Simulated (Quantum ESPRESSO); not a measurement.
Convergence test for SiRu (P1, 8 atoms in the cell)

```yaml
crystal:
  lattice:
    - [4.70860, 0.00000, 0.00000]
    - [0.00000, 4.70860, 0.00000]
    - [0.00000, 0.00000, 4.70860]
  atoms:
    - { symbol: Si, position: [0.16601, 0.33158, 0.67066] }
    - { symbol: Si, position: [0.31601, 0.66359, 0.17852] }
    - { symbol: Si, position: [0.65325, 0.16212, 0.34433] }
    - { symbol: Si, position: [0.85913, 0.84763, 0.82531] }
    - { symbol: Ru, position: [0.88397, 0.61820, 0.35323] }
    - { symbol: Ru, position: [0.61911, 0.37863, 0.86541] }
    - { symbol: Ru, position: [0.35901, 0.85642, 0.62950] }
    - { symbol: Ru, position: [0.14352, 0.14183, 0.13304] }
```

Method: PBEsol, GBRV 1.5 ultrasoft (PBESOL) pseudopotentials (plane waves; Quantum ESPRESSO).

The starting cell comes from a database of computed structures (which also holds hypothetical and non-ambient phases and stackings), without a prior relaxation at this level. Its atoms were displaced at random from the sites of space group no. 198. Spin polarisation is off. In the base run, forces exceed 1 eV/Å.

Held fixed: ecutwfc = 40 Ry; ecutrho = 320 Ry; occupations = smearing; smearing = gauss; degauss = 0.0036749 Ry; potentials = {Si: si_pbesol_v1.uspp.F.UPF, Ru: ru_pbesol_v1.2.uspp.F.UPF}; conv_thr = 1e-09 Ry.

ΔF is the free energy per atom less that of the last row (automatic 9 9 9 1 1 1).

```
K_POINTS               ΔF (meV/atom)  pressure (GPa)  largest force (eV/Å)  k-points  plane waves
---------------------  -------------  --------------  --------------------  --------  -----------
automatic 1 1 1 1 1 1         -398.1           -2.20                 3.242         1         3016
automatic 2 2 2 1 1 1           -9.4           -0.82                 3.491         4         3031
automatic 3 3 3 1 1 1           1.54           -0.47                 3.424        14         3028
automatic 5 5 5 1 1 1          -0.02           -0.45                 3.423        63         3036
automatic 6 6 6 1 1 1           0.00           -0.45                 3.418       108         3031
automatic 7 7 7 1 1 1          -0.01           -0.45                 3.418       172         3034
automatic 8 8 8 1 1 1           0.00           -0.45                 3.419       256         3049
automatic 9 9 9 1 1 1           0.00           -0.45                 3.418       365         3040
```

Largest force within 0.01 eV/Å of the last row: from K_POINTS = automatic 3 3 3 1 1 1 on; the one before it is off by 0.073 eV/Å. The value it settles on is 3.418 eV/Å at this level of theory and with the other settings as held.

Energy within 1 meV/atom of the last row: from K_POINTS = automatic 5 5 5 1 1 1 on; the one before it is off by 1.5 meV/atom.
